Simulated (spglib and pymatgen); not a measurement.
**Ho$_{5}$Sb$_{3}$: a form to analyse**

Ho5Sb3: hexagonal, a = 8.9029 Å, b = 8.9029 Å, c = 6.2683 Å, α = 90.00°, β = 90.00°, γ = 120.00°.

**Question.** Compute d for (-1 3 -1) and (122) and their interplanar angle.

**Answer.** d(-1 3 -1) = 2.643 Å, d(122) = 2.134 Å, angle between normals 76.4°; both lie in the zone [8 1 -5].

**Question.** Compute d for (3 -2 3) and (3 1 -1) and their interplanar angle.

**Answer.** d(3 -2 3) = 1.698 Å, d(3 1 -1) = 2.024 Å, angle between normals 86.8°; both lie in the zone [-1 12 9].

**Question.** Compute d for (-2 -1 3) and (3 -1 -2) and their interplanar angle.

**Answer.** d(-2 -1 3) = 1.698 Å, d(3 -1 -2) = 2.134 Å, angle between normals 152.7°; both lie in the zone [111].

The structure is the DFT-relaxed one (GGA, GGA+U or r2SCAN) of Materials Project entry mp-2681. (spglib and pymatgen; tolerance 0.01 Å.)
